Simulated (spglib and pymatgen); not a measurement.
Simulated powder pattern, Fe Kα, λ = 1.93735 Å (kinematic, ideal powder, no thermal factors, no anomalous dispersion; the 14 strongest lines at most, above 1 %, up to 2θ = 90°):

| 2θ (°) | I/Imax (%) |
|---|---|
| 16.08 | 1.3 |
| 32.48 | 100 |
| 37.68 | 45 |
| 49.61 | 3.0 |
| 54.35 | 45 |
| 57.06 | 1.7 |
| 64.76 | 53 |
| 68.02 | 13 |
| 70.41 | 1.8 |
| 76.65 | 1.0 |
| 80.46 | 8.1 |
| 89.47 | 23 |

Task: To which candidate does the pattern belong?
(A) BiClF8, P-1 (No. 2), a = 5.0875 Å, b = 5.6741 Å, c = 10.5142 Å, α = 90.98°, β = 94.95°, γ = 93.14°
(B) RbBiF4, Fd-3m, origin choice 1 (No. 227), a = b = c = 12.0719 Å, α = β = γ = 90.00°
(C) TlBi3F10, Fm-3m (No. 225), a = b = c = 11.9987 Å, α = β = γ = 90.00°
(D) HfTlF5, P2₁/c (No. 14), a = 7.4474 Å, b = 7.8469 Å, c = 7.8449 Å, α = γ = 90.00°, β = 116.91°

Result: C, TlBi3F10, Fm-3m (No. 225), a = b = c = 11.9987 Å, α = β = γ = 90.00°

Other candidates: HfTlF5, DFT-relaxed, Materials Project mp-1212176; BiClF8, DFT-relaxed, Materials Project mp-28194; RbBiF4, DFT-relaxed, Materials Project mp-615746.

Coordinates from mp-1208058 of the Materials Project (computed, not measured). By spglib and pymatgen, symprec 0.01 Å.
